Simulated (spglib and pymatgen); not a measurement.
Space group Imma (No. 74); a = 4.580 Å, b = 7.447 Å, c = 7.426 Å, α = β = γ = 90.00°

```csv
atom,site,symmetry,x,y,z
Nd,4e,mm2,0.0000,0.2500,0.4594
Zn,8h,m..,0.0000,0.5580,0.1648
```

### Question
What layers does a cut along (001) meet, and what is the surface unit cell?

### Answer
Surface mesh 4.580 Å × 7.447 Å, angle 90.0°, area 34.11 Å². The stacking repeats (up to a lateral shift) every 3.713 Å. Layers (atoms within 0.1 Å grouped), per mesh:

```tsv
layer	height (Å)	atoms	gap to next (Å)
1	0.00	Zn2	0.92
2	0.92	Nd	0.60
3	1.53	Nd	0.92
4	2.45	Zn2	1.26
```

The structure is the DFT-relaxed one (GGA, GGA+U or r2SCAN) of Materials Project entry mp-30800. Worked out with spglib and pymatgen to 0.01 Å.
